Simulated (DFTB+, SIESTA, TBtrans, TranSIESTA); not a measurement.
# tetrasilanedithiolate between two Ag chains: electron transport

Which level of theory is enough for the transmission of tetrasilanedithiolate between two Ag chains? The current runs along the third cell vector; the first and last atoms are layers of the leads.

Method: PBE, numerical atomic orbitals (DZP), PseudoDojo norm-conserving files converted to PSML; other levels are named step by step, in the first sound run; inputs show where later runs differ, in SIESTA 5.4.2, TranSIESTA 5.4.2, TBtrans 5.4.2, DFTB+ 25.1 and DFTB+ 25.1, with a numpy script.

## (1) Starting point

The cell holds 24 atoms: 10 Ag, 2 S, 4 Si and 8 H. Its edges and angles: a = 10.869 Å, b = 12.792 Å, c = 35.690 Å, α = 90.0°, β = 90.0°, γ = 90.0°. Regions: left electrode layer, 3 atoms (3 Ag); scattering region, 18 atoms (4 Ag, 2 S, 4 Si and 8 H); right electrode layer, 3 atoms (3 Ag). Vacuum lies along a and b. The structure's axis is c.

As a file:

```xyz
24
Lattice="10.8687 0.0000 0.0000 0.0000 12.7919 0.0000 0.0000 0.0000 35.6898" Properties=species:S:1:pos:R:3
Ag    5.4344    6.3960    1.3300
Ag    5.4344    6.3960    3.9900
Ag    5.4344    6.3960    6.6500
Ag    5.4344    6.3960    9.3100
Ag    5.4344    6.3960   11.9700
S     4.7268    8.3014   13.3199
Si    4.0839    8.3304   15.3674
H     3.2522    9.5419   15.5807
H     3.2500    7.1220   15.5917
H     6.7186    7.1039   16.5874
H     6.7483    9.5193   16.5965
Si    5.8829    8.3219   16.7897
Si    4.9858    8.3219   18.9001
H     4.1204    9.5193   19.0933
H     4.1501    7.1039   19.1024
H     7.6187    7.1220   20.0981
H     7.6165    9.5419   20.1091
Si    6.7848    8.3304   20.3224
S     6.1419    8.3014   22.3699
Ag    5.4344    6.3960   23.7198
Ag    5.4344    6.3960   26.3798
Ag    5.4344    6.3960   29.0398
Ag    5.4344    6.3960   31.6998
Ag    5.4344    6.3960   34.3598
```

## (2) The electrode

First the electrode alone: a periodic run of one principal layer, saved for the self-energies. Its Fermi level is the reference for all that follows.

Input file ELEC.fdf:

```
SystemLabel ELEC
NumberOfAtoms 3
NumberOfSpecies 4
%block ChemicalSpeciesLabel
  1 47 Ag
  2 16 S
  3 14 Si
  4 1 H
%endblock ChemicalSpeciesLabel
LatticeConstant 1.0 Ang
%block LatticeVectors
  10.868735 0.000000 0.000000
  0.000000 12.791949 0.000000
  0.000000 0.000000 7.980000
%endblock LatticeVectors
AtomicCoordinatesFormat Ang
%block AtomicCoordinatesAndAtomicSpecies
  5.434367 6.395974 1.330000 1
  5.434367 6.395974 3.990000 1
  5.434367 6.395974 6.650000 1
%endblock AtomicCoordinatesAndAtomicSpecies
XC.Functional GGA
XC.Authors PBE
PAO.BasisSize DZP
PAO.EnergyShift 0.01 Ry
PAO.SplitNorm 0.15
Mesh.Cutoff 300 Ry
ElectronicTemperature 300 K
Spin non-polarized
MaxSCFIterations 200
SCF.MustConverge true
SCF.DM.Tolerance 0.0001
SCF.H.Tolerance 0.001 eV
SCF.Mixer.Method Pulay
SCF.Mixer.Weight 0.1
SCF.Mixer.History 10
WriteMullikenPop 1
%block kgrid.MonkhorstPack
  1 0 0 0.0
  0 1 0 0.0
  0 0 38 0.0
%endblock kgrid.MonkhorstPack
Diag.ParallelOverK true
TS.HS.Save true
```

On the command line:

```
$ OMP_NUM_THREADS=1 siesta ELEC.fdf > dzp.lead.out
```

What it wrote:

```text
[set-up: chosen lines alone; mixer, timer, moment and ruler lines and repeats of a warning are left out throughout]
                           *  WELCOME TO SIESTA  *
reinit: Reading from file ELEC.fdf
reinit: System Label: ELEC
Semicore shell(s) with  8 electrons included in the valence for Ag
%block PAO.Basis                 # Define Basis set
# WARNING: This information might be incomplete!
Ag                    5                    # Species label, number of l-shells
 n=4   0   1                         # n, l, Nzeta
   2.481
   1.000
 n=5   0   2                         # n, l, Nzeta
   6.899      5.057
   1.000      1.000
 n=4   1   1                         # n, l, Nzeta
   2.799
   1.000
 n=5   1   1                         # n, l, Nzeta
   6.899
   1.000
 n=4   2   2                         # n, l, Nzeta
   4.369      2.859
   1.000      1.000
S                     2                    # Species label, number of l-shells
 n=3   0   2                         # n, l, Nzeta
   4.449      3.085
   1.000      1.000
 n=3   1   2 P   1                   # n, l, Nzeta, Polarization, NzetaPol
   5.501      3.851
   1.000      1.000
Si                    2                    # Species label, number of l-shells
 n=3   0   2                         # n, l, Nzeta
   5.392      3.847
   1.000      1.000
 n=3   1   2 P   1                   # n, l, Nzeta, Polarization, NzetaPol
   6.844      4.952
   1.000      1.000
H                     1                    # Species label, number of l-shells
 n=1   0   2 P   1                   # n, l, Nzeta, Polarization, NzetaPol
   5.233      3.529
   1.000      1.000
%endblock PAO.Basis
siesta: System type = chain
initatomlists: Number of atoms, orbitals, and projectors:      3    57    54
redata: Spin configuration                          = none
redata: Mesh Cutoff                                 =   300.0000 Ry
redata: Max. number of SCF Iter                     =      200
Total number of electrons:    57.000000
siesta: k-grid: Number of k-points = 20
Attempting to read DM from file... Failed...
InitMesh: MESH = 120 x 144 x 90 = 1555200
InitMesh: Mesh cutoff (required, used) =   300.000   336.904 Ry
[...]
iscf     Eharris(eV)        E_KS(eV)     FreeEng(eV)     dDmax    Ef(eV) dHmax(eV)
   scf:    1   -12604.166862   -12630.586908   -12630.607520  1.592589 -2.130442 16.303945
   scf:    2   -12648.559498   -12640.744101   -12640.754859  0.779229 -3.236408  8.908364
   scf:    3   -12646.077912   -12643.830612   -12643.833219  0.339057 -3.772965  3.562567
   scf:    4   -12644.610196   -12644.355110   -12644.357621  0.166053 -4.111808  0.270753
   scf:    5   -12644.358548   -12644.356985   -12644.359501  0.007590 -4.153127  0.129133
   scf:    6   -12644.357865   -12644.357511   -12644.360030  0.005815 -4.187236  0.021052
   scf:    7   -12644.357538   -12644.357529   -12644.360047  0.001095 -4.191188  0.001097
mix: Pulay -- inversion failed, > SVD [rank/size] 4 / 6
   scf:    8   -12644.357529   -12644.357529   -12644.360047  0.000031 -4.191243  0.000479
SCF Convergence by DM+H criterion
max |DM_out - DM_in|         :     0.0000308281
max |H_out - H_in|      (eV) :     0.0004786983
SCF cycle converged after 8 iterations
[...]
siesta: E_KS(eV) =           -12644.3575
[...]
Max    0.000001    constrained
[...]
siesta: Final energy (eV):
siesta:  Band Struct. =   -1814.050642
siesta:       Kinetic =    4360.589707
siesta:       Hartree =   10990.632626
siesta:         Edftu =       0.000000
siesta:       Eso     =       0.000000
siesta:    Ext. field =       0.000000
siesta:         Exch. =   -1791.403377
siesta:         Corr. =    -100.482811
siesta:     Bulk bias =       0.000000
siesta:   Exch.-corr. =   -1891.886189
siesta:  Ion-electron =  -26572.492628
siesta:       Ion-ion =     468.798954
siesta:       Ekinion =       0.000000
siesta: D3 dispersion =       0.000000
siesta:         Total =  -12644.357529
siesta:         Fermi =      -4.191243
[...]
WARNING: BASIS_ENTHALPY and BASIS_HARRIS_ENTHALPY files are deprecated. They will be removed in future releases.
[...]
Mulliken Atomic Populations:
Atom #   charge [q] valence [e]  Species
     1     0.000000   19.000000  Ag
     2    -0.000000   19.000000  Ag
     3    -0.000000   19.000000  Ag
--------------------
 Total    -0.000000
[...]
InitMesh               1       0.033       0.033     0.19
[...]
Job completed
Job completed
```

Run time: 18 s. Hardware: 1 MPI rank of Intel Xeon 6975P-C (Granite Rapids), shared host; peak memory 0.38 GiB.

This step gave:

- free energy: -12644.3600 eV
- Fermi energy: -4.191 eV
- orbitals: 57
- largest coupling past the next principal layer: 0 eV

SIESTA lists orbital radii in bohr. The longest on the lead's atoms, 6.90 bohr, is 3.65 Å, so two such orbitals overlap up to 7.30 Å; the nearest atoms of layers two apart are 10.64 Å apart. The projectors of the pseudopotentials let the Hamiltonian reach a little farther than the overlap.

The open system couples each principal layer to its neighbours alone. The stored Hamiltonian has no element past the next layer.

[end of part 1 of 5]

[Logs are printed without paths, hosts, clocks, repeated set-up lines and the standing remarks that a program may print on its own settings, such as how far it seeks lower states.]

[Hosts, paths, dates, database ids (printed as entryN), source tags and the programs' standing remarks are cut or masked in the printed files.]

[The hand estimate by Mott's formula is printed only where it lies within 25 % of the full integral.]
